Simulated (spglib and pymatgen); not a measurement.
Given:

```
CELL_PARAMETERS angstrom
      1.97844   -10.55300     0.00000
      1.97844    10.55300     0.00000
      0.00000     0.00000     4.01565
ATOMIC_POSITIONS crystal
  Sm 0.16845 0.83155 0.00000
  Sm 0.83155 0.16845 0.00000
  Si 0.05583 0.94417 0.50000
  Si 0.94417 0.05583 0.50000
  Si 0.28278 0.71722 0.50000
  Si 0.71722 0.28278 0.50000
  Si 0.55587 0.44413 0.00000
  Si 0.44413 0.55587 0.00000
  Ni 0.39159 0.60841 0.50000
  Ni 0.60841 0.39159 0.50000
```

Question: Determine the space group and list the independent atoms.

Answer: Orthorhombic, point group mmm, Pearson symbol oS20; the primitive cell holds 10 atoms. Sites, in one of the equivalent choices of origin:

Space group Cmmm (No. 65); a = 3.957 Å, b = 21.106 Å, c = 4.016 Å, α = 90.00°, β = 90.00°, γ = 90.00°

```tsv
atom	site	symmetry	x	y	z
Sm	4i	m2m	0.0000	0.1684	0.0000
Si	4j	m2m	0.5000	0.4442	0.5000
Si	4j	m2m	0.5000	0.2172	0.5000
Si	4i	m2m	0.0000	0.4441	0.0000
Ni	4j	m2m	0.5000	0.1084	0.5000
```

Structure: Materials Project mp-10283, relaxed with DFT. Worked out with spglib and pymatgen to 0.01 Å.
